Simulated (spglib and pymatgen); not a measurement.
```
CELL_PARAMETERS angstrom
      0.00000     4.22548     4.22548
      4.22548     0.00000     4.22548
      4.22548     4.22548     0.00000
ATOMIC_POSITIONS crystal
  Ba 0.75000 0.75000 0.75000
  Ba 0.25000 0.25000 0.25000
  Ca 0.50000 0.50000 0.50000
  Os 0.00000 0.00000 0.00000
  O  0.77025 0.77025 0.22975
  O  0.22975 0.22975 0.77025
  O  0.22975 0.77025 0.77025
  O  0.77025 0.22975 0.22975
  O  0.77025 0.22975 0.77025
  O  0.22975 0.77025 0.22975
```

Task: Convert this structure to an XYZ file.

Result: 
```xyz
10
Lattice="0.0000 4.2255 4.2255 4.2255 0.0000 4.2255 4.2255 4.2255 0.0000" Properties=species:S:1:pos:R:3 pbc="T T T"
Ba     6.3382     6.3382     6.3382
Ba     2.1127     2.1127     2.1127
Ca     4.2255     4.2255     4.2255
Os     0.0000     0.0000     0.0000
O      4.2255     4.2255     6.5094
O      4.2255     4.2255     1.9416
O      6.5094     4.2255     4.2255
O      1.9416     4.2255     4.2255
O      4.2255     6.5094     4.2255
O      4.2255     1.9416     4.2255
```

Structure: Materials Project mp-6739, relaxed with DFT. By spglib and pymatgen, symprec 0.01 Å.
